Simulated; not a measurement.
The gradient vanishes at this geometry of Bi(CH3)3.

```xyz
13

Bi     0.0017     0.0000     1.2840
C      1.9241     0.0000     0.0440
H      2.7902     0.0000     0.7033
H      1.9367    -0.8908    -0.5818
H      1.9367     0.8908    -0.5818
C     -0.9616     1.6488     0.0379
H     -0.8251     1.4142    -1.0164
H     -2.0237     1.7056     0.2719
H     -0.4844     2.5992     0.2727
C     -0.9616    -1.6488     0.0379
H     -0.8251    -1.4142    -1.0164
H     -0.4844    -2.5992     0.2727
H     -2.0237    -1.7056     0.2719
```
Charge 0, spin multiplicity 1.

Q: Is this stationary point a minimum or a saddle point for B3LYP (VWN5)-D3(BJ)/def2-TZVP with def2 ECPs, restricted? Give the evidence from the Hessian.

A: First-order saddle, 100i cm⁻¹. Harmonic wavenumbers (cm⁻¹): 100i, 105, 110, 154, 156, 162 (the lowest ones). The lowest imaginary mode moves mainly H4, H5, H3. Stepping along it and relaxing lowers the energy by 0.58 kcal/mol: the bonds are kept, in a shape that is pyramidal, angles summing to 279° (that point against this one: another conformation, C–Bi–C–H torsions 46/47° against 13/47°), and the point group is then C3v (minimum). The finite-difference Hessian keeps the D3 coordination weights fixed. Spin–orbit coupling is left out, which matters for heavy atoms.
